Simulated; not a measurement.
A run for the program: U-B3LYP/def2-TZVPP on C2H4 (SMILES [CH]C), 2S+1 = 3, a spin state set in the input, which need not be the lowest, at the other state's geometry.

Input for the program:
```yaml
crystal:
  periodic: [false, false, false]
  atoms:
    - {symbol: C, position_ang: [0.75921433, -0.41550932, 0.04138084]}
    - {symbol: C, position_ang: [-0.55691177, 0.18062125, -0.08390434]}
    - {symbol: H, position_ang: [1.48074545, 0.42276584, 0.10174390]}
    - {symbol: H, position_ang: [-0.64873037, 0.29310207, 1.03002041]}
    - {symbol: H, position_ang: [-1.36219547, -0.49428370, -0.37682812]}
    - {symbol: H, position_ang: [-0.68363504, 1.18774426, -0.49979518]}
basis:
  gaussian:
    orbitals: def2-TZVPP
hamiltonian:
  xc: {name: B3LYP}
magnetization: {spin_polarized: true, initial_magnetization: 2}
```

The head of its log:

```
WARN dft: RAYON_NUM_THREADS=2 ignored (pool sized by the plan → 2); use --threads N
Functional definition: B3LYP
integrals: 0.02 GiB planned
596 factors; their error is unknown
mean field: 0.37 GiB planned
mean field evaluation 1: about -2130.1369 eV, gradient 3.4e1 eV
mean field evaluation 2: about -2128.1088 eV, gradient 3.8e1 eV
```

Question: Predict the final total energy.

Answer: -78.4810 hartree.
